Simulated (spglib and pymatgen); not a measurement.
HoZn₁₂: a form to analyse

```cif
data_Ho2Zn24
_chemical_formula_sum 'Ho2 Zn24'
_space_group_name_H-M_alt 'I4/mmm'
_space_group_IT_number 139
_space_group_name_Hall '-I 4 2'
_cell_length_a 8.79239
_cell_length_b 8.79239
_cell_length_c 5.06075
_cell_angle_alpha 90.000
_cell_angle_beta 90.000
_cell_angle_gamma 90.000
loop_
_atom_site_label
_atom_site_type_symbol
_atom_site_symmetry_multiplicity
_atom_site_Wyckoff_symbol
_atom_site_fract_x
_atom_site_fract_y
_atom_site_fract_z
_atom_site_occupancy
Ho1 Ho 2 a 0.00000 0.00000 0.00000 1
Zn1 Zn 8 f 0.25000 0.25000 0.25000 1
Zn2 Zn 8 i 0.00000 0.35401 0.00000 1
Zn3 Zn 8 j 0.00000 0.21623 0.50000 1
```

Problem. List the strongest reflections for neutron radiation (λ = 1.5401 Å).

Solution. Simulated powder pattern, neutron, λ = 1.5401 Å (kinematic, ideal powder, no thermal factors, coherent scattering alone; the 30 strongest lines at most, above 1 %, up to 2θ = 90°):

| 2θ (°) | I/Imax (%) | hkl |
|---|---|---|
| 28.72 | 6.7 | (211) |
| 35.35 | 39 | (301) |
| 35.43 | 14 | (002) |
| 41.01 | 61 | (400) |
| 41.04 | 100 | (321) |
| 41.11 | 75 | (202) |
| 46.12 | 35 | (420) |
| 46.14 | 26 | (411) |
| 46.21 | 65 | (222) |
| 59.40 | 8.6 | (440) |
| 59.47 | 12 | (422) |
| 61.42 | 13 | (530) |
| 63.57 | 15 | (303) |
| 65.42 | 9.7 | (512) |
| 67.27 | 10 | (620) |
| 67.43 | 45 | (323) |
| 71.05 | 12 | (541) |
| 71.10 | 7.3 | (442) |
| 71.19 | 14 | (413) |
| 72.95 | 20 | (532) |
| 74.73 | 50 | (631) |
| 74.78 | 62 | (602) |
| 74.98 | 27 | (004) |
| 76.53 | 15 | (550)+(710) |
| 78.40 | 19 | (622) |
| 81.92 | 8.0 | (721) |
| 87.26 | 26 | (552)+(712) |
| 88.96 | 26 | (800) |
| 89.02 | 34 | (642) |
| 89.22 | 40 | (404) |

Coordinates from mp-1103837 of the Materials Project (computed, not measured). (spglib and pymatgen; tolerance 0.01 Å.)
